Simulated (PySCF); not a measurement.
C₂H₃BO₃, SMILES O=C1COB1O. Atoms are numbered in the order given.

```xyz
9

O      1.3049     1.6101     0.0000
C      0.4217     0.8035     0.0000
C     -1.1146     0.9269     0.0000
O     -1.2705    -0.5094     0.0000
B      0.0716    -0.7886     0.0000
O      0.6287    -2.0050     0.0000
H     -1.5482     1.3885     0.9027
H     -1.5482     1.3885    -0.9027
H      1.5905    -1.9828     0.0000
```

Geometry: PBE0-D3(BJ)/def2-SVP. The structure was generated by enumeration, and PubChem lists no compound with its InChIKey, so it may never have been made. Other conformers were not sampled.

Method: PBE0-D3(BJ)/def2-SVP (PySCF).

No scaling factor is applied to the harmonic values.

Computed normal modes with their intensities:
```json
[
 {"mode": "1", "ν (cm⁻¹)": "164", "IR (km/mol)": "15.8", "moving atoms (share of kinetic energy)": "O 51 %, H 25 %, C 23 %"},
 {"mode": "2", "ν (cm⁻¹)": "258", "IR (km/mol)": "8.9", "moving atoms (share of kinetic energy)": "O 80 %, H 10 %"},
 {"mode": "3", "ν (cm⁻¹)": "297", "IR (km/mol)": "28.2", "moving atoms (share of kinetic energy)": "C 36 %, B 28 %, O 27 %, H 9 %"},
 {"mode": "4", "ν (cm⁻¹)": "501", "IR (km/mol)": "99.1", "moving atoms (share of kinetic energy)": "H 90 %"},
 {"mode": "5", "ν (cm⁻¹)": "509", "IR (km/mol)": "0.2", "moving atoms (share of kinetic energy)": "O 40 %, C 28 %, B 16 %, H 15 %"},
 {"mode": "6", "ν (cm⁻¹)": "623", "IR (km/mol)": "15.5", "moving atoms (share of kinetic energy)": "B 44 %, H 33 %, C 15 %"},
 {"mode": "7", "ν (cm⁻¹)": "658", "IR (km/mol)": "0.4", "moving atoms (share of kinetic energy)": "O 57 %, C 30 %"},
 {"mode": "8", "ν (cm⁻¹)": "711", "IR (km/mol)": "10.6", "moving atoms (share of kinetic energy)": "O 56 %, C 24 %, B 13 %"},
 {"mode": "9", "ν (cm⁻¹)": "938", "IR (km/mol)": "39.3", "moving atoms (share of kinetic energy)": "H 55 %, O 32 %, C 11 %"},
 {"mode": "10", "ν (cm⁻¹)": "949", "IR (km/mol)": "4.3", "moving atoms (share of kinetic energy)": "C 46 %, H 43 %"},
 {"mode": "11", "ν (cm⁻¹)": "989", "IR (km/mol)": "225.8", "moving atoms (share of kinetic energy)": "C 56 %, H 28 %, O 16 %"},
 {"mode": "12", "ν (cm⁻¹)": "1047", "IR (km/mol)": "73.4", "moving atoms (share of kinetic energy)": "C 58 %, O 36 %"},
 {"mode": "13", "ν (cm⁻¹)": "1164", "IR (km/mol)": "0.6", "moving atoms (share of kinetic energy)": "H 89 %"},
 {"mode": "14", "ν (cm⁻¹)": "1209", "IR (km/mol)": "83.1", "moving atoms (share of kinetic energy)": "H 36 %, B 29 %, C 22 %, O 12 %"},
 {"mode": "15", "ν (cm⁻¹)": "1318", "IR (km/mol)": "57.4", "moving atoms (share of kinetic energy)": "H 40 %, B 24 %, O 21 %, C 15 %"},
 {"mode": "16", "ν (cm⁻¹)": "1453", "IR (km/mol)": "24.3", "moving atoms (share of kinetic energy)": "H 87 %"},
 {"mode": "17", "ν (cm⁻¹)": "1578", "IR (km/mol)": "368.2", "moving atoms (share of kinetic energy)": "B 71 %, O 20 %"},
 {"mode": "18", "ν (cm⁻¹)": "1939", "IR (km/mol)": "183.7", "moving atoms (share of kinetic energy)": "C 64 %, O 36 %"},
 {"mode": "19", "ν (cm⁻¹)": "3069", "IR (km/mol)": "17.4", "moving atoms (share of kinetic energy)": "H 95 %"},
 {"mode": "20", "ν (cm⁻¹)": "3143", "IR (km/mol)": "10.4", "moving atoms (share of kinetic energy)": "H 90 %, C 10 %"},
 {"mode": "21", "ν (cm⁻¹)": "3931", "IR (km/mol)": "162.4", "moving atoms (share of kinetic energy)": "H 94 %"}
]
```
